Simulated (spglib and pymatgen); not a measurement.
Space group Fm-3m (No. 225); a = b = c = 9.2451 Å, α = β = γ = 90.00°

```csv
atom,site,symmetry,x,y,z
Cs,8c,-43m,0.2500,0.2500,0.2500
Na,4a,m-3m,0.0000,0.0000,0.0000
Ca,4b,m-3m,0.5000,0.5000,0.5000
F,24e,4m.m,0.0000,0.0000,0.2542
```

**Question.** Expand the sites to the full conventional cell.

**Answer.** 40 atoms, in fractional coordinates:

```
atom       x       y       z
----  ------  ------  ------
Cs    0.2500  0.2500  0.2500
Cs    0.2500  0.2500  0.7500
Cs    0.2500  0.7500  0.2500
Cs    0.2500  0.7500  0.7500
Cs    0.7500  0.2500  0.2500
Cs    0.7500  0.2500  0.7500
Cs    0.7500  0.7500  0.2500
Cs    0.7500  0.7500  0.7500
Na    0.0000  0.0000  0.0000
Na    0.0000  0.5000  0.5000
Na    0.5000  0.0000  0.5000
Na    0.5000  0.5000  0.0000
Ca    0.0000  0.0000  0.5000
Ca    0.0000  0.5000  0.0000
Ca    0.5000  0.0000  0.0000
Ca    0.5000  0.5000  0.5000
F     0.0000  0.0000  0.2542
F     0.0000  0.0000  0.7458
F     0.0000  0.2458  0.5000
F     0.0000  0.2542  0.0000
F     0.0000  0.5000  0.2458
F     0.0000  0.5000  0.7542
F     0.0000  0.7458  0.0000
F     0.0000  0.7542  0.5000
F     0.2458  0.0000  0.5000
F     0.2458  0.5000  0.0000
F     0.2542  0.0000  0.0000
F     0.2542  0.5000  0.5000
F     0.5000  0.0000  0.2458
F     0.5000  0.0000  0.7542
F     0.5000  0.2458  0.0000
F     0.5000  0.2542  0.5000
F     0.5000  0.5000  0.2542
F     0.5000  0.5000  0.7458
F     0.5000  0.7458  0.5000
F     0.5000  0.7542  0.0000
F     0.7458  0.0000  0.0000
F     0.7458  0.5000  0.5000
F     0.7542  0.0000  0.5000
F     0.7542  0.5000  0.0000
```

Coordinates from mp-989572 of the Materials Project (computed, not measured). (spglib and pymatgen; tolerance 0.01 Å.)
